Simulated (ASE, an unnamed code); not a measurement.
One thermal frame of Al, cell Al108, first heated far above this temperature, then brought to it [in the CHGNet run: it was liquid; mean temperature 1009 K (target 1010 K); density 2.34 g/cm³, volume +15 % from the start crystal's; mean pressure 0.8 GPa against a target of 0], 1010 K, computed in the unnamed code (plane waves, PAW) at several levels on the same positions and k-sampling (one point, (1/4, 1/4, 1/4)); no spin polarisation or spin-orbit coupling.

The frame comes from MD with CHGNet (ASE). The base level is PBE (cutoff 420 eV), whose static pressure on this k-sampling is 0.2 GPa. On the run's last frame a denser k-mesh moved the forces by 0.060 eV/Å rms, the static pressure by -0.05 GPa and the free energy by -5 meV/atom, which is about how far such values are converged. That check is the base level's. Differences between levels on one k-sampling err less than the absolute values. Cutoffs of the other levels: 500 eV for r2SCAN, the files' default (420 eV for most) otherwise. Volume per atom 19.14 Å³.

```
level   static pressure less the base's (GPa)  rms force change from the base (eV/Å)                            cost
------  -------------------------------------  -------------------------------------  ------------------------------
PBE                                         0                                      0                          (base)
r2SCAN                                    ___                                   0.04     very roughly 3 core-minutes
PBEsol                                    ___                                   0.01  around 60 core-seconds (rough)
LDA                                       ___                                   0.06    very roughly 50 core-seconds
```

**Question.** Complete the blanks.

**Answer.** 
- r2SCAN, static pressure less the base's (GPa): -1.7
- PBEsol, static pressure less the base's (GPa): -1.3
- LDA, static pressure less the base's (GPa): -2.6

The unnamed code is a quantum-chemistry and plane-wave program.
